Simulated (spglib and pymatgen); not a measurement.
## Ba(AlTe2)2: a form to analyse

Space group P4/nbm, origin choice 1 (No. 125); a = b = 8.687 Å, c = 6.742 Å, α = β = γ = 90.00°

```
atom  site  symmetry       x       y       z
----  ----  --------  ------  ------  ------
Ba      2a       422  0.0000  0.0000  0.0000
Al      2d      -42m  0.0000  0.5000  0.5000
Al      2c      -42m  0.0000  0.5000  0.0000
Te      8m       ..m  0.1650  0.3350  0.2506
```

Q: Compute the powder pattern for neutron radiation (λ = 1.5401 Å).

A: Simulated powder pattern, neutron, λ = 1.5401 Å (kinematic, ideal powder, no thermal factors, coherent scattering alone; the 30 strongest lines at most, above 1 %, up to 2θ = 90°):

```
2θ (°)  I/Imax (%)    hkl
------  ----------  -----
14.40           16  (110)
26.45          100  (211)
29.04           21  (220)
32.56           11  (310)
33.62           56  (202)
42.40           25  (312)
44.18           20  (330)
45.03           35  (411)
46.64           35  (213)
46.71           19  (420)
49.89           31  (402)
52.21           22  (332)
54.37           14  (004)
58.79           26  (521)
60.13           22  (413)
62.82           11  (224)
64.26           21  (600)
68.82          9.6  (532)
70.75           19  (541)
71.97           20  (523)
72.56           18  (334)
74.39           17  (215)
74.44           18  (424)
74.51           30  (622)
81.89           15  (721)
83.06           15  (543)
85.38           14  (415)
85.43          8.5  (444)
85.50           29  (642)
89.04           29  (604)
```

Coordinates from mp-28505 of the Materials Project (computed, not measured). (spglib and pymatgen; tolerance 0.01 Å.)
